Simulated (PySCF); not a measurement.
Gas-phase reaction: 4 HCN + 4 H → 2 N2 + C4H8 (isobutene)

Energies from PySCF, thermal terms from the rigid-rotor harmonic-oscillator model, ideal gas at 1 bar. Table values come from the NASA 1993 polynomials. † marks an energy on the PBE0/def2-TZVP geometry and frequencies; other levels use their own. MP2 freezes the core. 6-31G* has spherical d functions here. Open shells (unrestricted): H (multiplicity 2); the rest are closed-shell singlets. B3LYP is the form with VWN-RPA correlation. MP2 isn't extrapolated to the basis-set limit.

Levels: a) ωB97X-V/def2-TZVP†; b) B3LYP/def2-TZVP†; c) HF/6-31G*; d) MP2/def2-TZVPP†; e) MP2/def2-SVP†.

**Question.** Order the levels by the distance of their ΔH°(298 K) from the table for this reaction, closest first.

**Answer.** a (-14 kJ), b (+40 kJ), d (+81 kJ), e (+105 kJ), c (+223 kJ)

The table gives -1429 kJ. The order holds for this reaction alone, and for the 1993 entries, some of which have been revised since.
